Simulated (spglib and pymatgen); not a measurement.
Space group P2₁/m (No. 11); a = 7.5037 Å, b = 5.6854 Å, c = 9.4449 Å, α = γ = 90.00°, β = 91.18°

```csv
atom,site,symmetry,x,y,z
K,2e,m,0.2040,0.2500,0.0819
K,2e,m,0.6382,0.2500,0.4121
K,2e,m,0.5031,0.7500,0.1915
Ho,2e,m,0.0061,0.7500,0.2879
P,2e,m,0.1825,0.2500,0.4286
P,2e,m,0.7738,0.2500,0.0908
O,2e,m,0.0180,0.7500,0.5356
O,2e,m,0.2841,0.2500,0.5748
O,4f,1,0.2315,0.0265,0.3408
O,4f,1,0.8522,0.0261,0.1661
O,2e,m,0.1703,0.7500,0.0676
O,2e,m,0.5693,0.2500,0.1035
```

Primitive lattice vectors (Å):
```
 7.5037   0.0000   0.0000
 0.0000   5.6854   0.0000
-0.1953   0.0000   9.4429
```

**Question.** Give the reciprocal lattice vectors (with 2π) and the volume of the Brillouin zone.

**Answer.** rows in 1/Å:
```
0.8373  0.0000  0.0173
0.0000  1.1051  0.0000
0.0000  0.0000  0.6654
```

Zone volume 0.6157 Å⁻³.

**Question.** Reduce the Γ-centred 6×8×5 Monkhorst–Pack mesh by symmetry and time reversal: how many points are left?

**Answer.** 80 of 240.

Coordinates from mp-1192630 of the Materials Project (computed, not measured). (spglib and pymatgen; tolerance 0.01 Å.)
